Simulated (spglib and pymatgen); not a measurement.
# TaV2 in Fd-3m

Space group Fd-3m, origin choice 1 (No. 227); a = 7.1078 Å, b = 7.1078 Å, c = 7.1078 Å, α = 90.00°, β = 90.00°, γ = 90.00°

| atom | site | symmetry | x | y | z |
|---|---|---|---|---|---|
| Ta | 8b | -43m | 0.5000 | 0.5000 | 0.5000 |
| V | 16c | .-3m | 0.1250 | 0.1250 | 0.1250 |

### Question
List all atoms of the conventional cell.

### Answer
24 atoms, in fractional coordinates:

```
atom       x       y       z
----  ------  ------  ------
Ta    0.0000  0.0000  0.5000
Ta    0.0000  0.5000  0.0000
Ta    0.2500  0.2500  0.7500
Ta    0.2500  0.7500  0.2500
Ta    0.5000  0.0000  0.0000
Ta    0.5000  0.5000  0.5000
Ta    0.7500  0.2500  0.2500
Ta    0.7500  0.7500  0.7500
V     0.1250  0.1250  0.1250
V     0.1250  0.3750  0.3750
V     0.1250  0.6250  0.6250
V     0.1250  0.8750  0.8750
V     0.3750  0.1250  0.3750
V     0.3750  0.3750  0.1250
V     0.3750  0.6250  0.8750
V     0.3750  0.8750  0.6250
V     0.6250  0.1250  0.6250
V     0.6250  0.3750  0.8750
V     0.6250  0.6250  0.1250
V     0.6250  0.8750  0.3750
V     0.8750  0.1250  0.8750
V     0.8750  0.3750  0.6250
V     0.8750  0.6250  0.3750
V     0.8750  0.8750  0.1250
```

Structure: Materials Project mp-567276, relaxed with DFT. Worked out with spglib and pymatgen to 0.01 Å.
